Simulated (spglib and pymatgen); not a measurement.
# NaCuSO4F structure problem

This cell was written in a non-standard basis with a shifted origin.

```
NaCuSO4F
1.0
   -7.51986    -2.25102    -1.16913
   -4.23745     3.58177     0.72288
    9.55035     4.11898    -3.69867
Cu F Na O S
2 2 2 8 2
Direct
  0.66487   0.44998   0.32814
  0.16487   0.94998   0.32814
  0.82162   0.29323   0.23489
  0.50812   0.60673   0.42139
  0.56515   0.54970   0.97842
  0.76459   0.35026   0.67786
  0.10617   0.21298   0.63085
  0.71735   0.10178   0.77808
  0.20505   0.11410   0.22973
  0.30799   0.10258   0.07380
  0.12469   0.78586   0.42655
  0.22357   0.68698   0.02543
  0.61239   0.79818   0.87820
  0.02175   0.79738   0.58248
  0.21842   0.89643   0.63169
  0.11132   0.00353   0.02459
```

Q: What is the symmetry of this crystal? Give space group, standard cell and sites.

A: Monoclinic, point group 2/m, Pearson symbol mS32; the primitive cell holds 16 atoms. Sites, in one of the equivalent choices of origin:

Space group C2/c (No. 15); a = 7.194 Å, b = 8.572 Å, c = 6.955 Å, α = γ = 90.00°, β = 109.50°

| atom | site | symmetry | x | y | z |
|---|---|---|---|---|---|
| Na | 4e | 2 | 0.0000 | 0.6503 | 0.2500 |
| Cu | 4a | -1 | 0.0000 | 0.0000 | 0.0000 |
| S | 4e | 2 | 0.0000 | 0.3035 | 0.2500 |
| O | 8f | 1 | 0.1021 | 0.2006 | 0.1386 |
| O | 8f | 1 | 0.1479 | 0.4022 | 0.3975 |
| F | 4e | 2 | 0.0000 | 0.0933 | 0.7500 |

Coordinates from mp-1189612 of the Materials Project (computed, not measured). Worked out with spglib and pymatgen to 0.01 Å.
